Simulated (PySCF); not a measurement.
Gas-phase reaction: CH₃OH + C₂H₂ (acetylene) + HCHO (formaldehyde) → 2 CH₃CHO (ethanal)

Method: PySCF energies plus ideal-gas RRHO corrections (1 bar). 'Table' is the NASA 1993 thermochemical table (part measured, part estimated). † marks an energy on the PBE0/def2-TZVP geometry and frequencies. CCSD(T) freezes the core. All species are closed-shell singlets. CCSD(T) isn't extrapolated to the basis-set limit.

CCSD(T)/def2-TZVPP† gives ΔH°(298 K) = -251.0 kJ.

What does ωB97M-V/def2-TZVP† give, and where does the table lie?

ωB97M-V/def2-TZVP†: -268.3 kJ. Table: -251.1 kJ.
